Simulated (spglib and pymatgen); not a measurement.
The cell below is in an arbitrary setting: basis, origin, orientation and order of atoms are not standard.

```xyz
12
Lattice="0.4806 -1.3380 -4.6429 3.4597 6.9014 -1.6308 1.6786 -1.4880 5.6808" Properties=species:S:1:pos:R:3 pbc="T T T"
Co     1.9433     0.1141     0.6483
Co     1.7146    -1.8964     2.2619
Co     1.8906     1.7800    -1.3185
Co     1.8622    -0.7880    -1.6393
Co     3.3700     1.7616     2.1661
Co     3.8790     2.9916    -2.1560
Co     3.3173     3.4275     0.1994
Co     3.5460     5.4381    -1.4143
Si     1.8919     0.9856    -3.4844
Si     3.5746     4.5677    -3.8437
Si     3.8492     1.2181    -0.3109
Si     1.6860    -1.0260     4.6914
```

**Question.** Determine the space group and list the independent atoms.

**Answer.** Orthorhombic, point group mmm, Pearson symbol oP12; the primitive cell holds 12 atoms. Sites, in one of the equivalent choices of origin:

Space group Pnma (No. 62); a = 4.856 Å, b = 3.705 Å, c = 6.967 Å, α = β = γ = 90.00°

| atom | site | symmetry | x | y | z |
|---|---|---|---|---|---|
| Co | 4c | .m. | 0.1725 | 0.2500 | 0.4364 |
| Co | 4c | .m. | 0.0358 | 0.2500 | 0.7786 |
| Si | 4c | .m. | 0.2009 | 0.2500 | 0.1037 |

The structure is the DFT-relaxed one (GGA, GGA+U or r2SCAN) of Materials Project entry mp-19905. Analysis: spglib and pymatgen, 0.01 Å.
